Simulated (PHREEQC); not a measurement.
Predominance of Ag at 25 °C: total Ag 6e-05 mol/kgw, in an inert sodium salt; pH is set by adding NaOH or an inert acid, and the ionic strength runs from 0.10 to 0.24 mol/kgw over the map. No CO2 enters from the air. The second axis is pe, inside the stability field of water, with full redox equilibrium. The run lets Ag2O, AgMetal precipitate or redissolve, and no other solid.  Each point names the form that holds most of the Ag.

All values are PHREEQC results (ion-association model, wateq4f.dat), not measurements.

### Question
Which form predominates at each of these points? (1) pH 10, pe 3 (Eh 0.18 V); (2) pH 5, pe 10 (Eh 0.59 V); (3) pH 2, pe 15 (Eh 0.89 V).

### Answer
(1) AgMetal (solid); (2) Ag+; (3) Ag+.

Phases and species missing from the database can't appear, and slow reactions may keep a real system off this map.
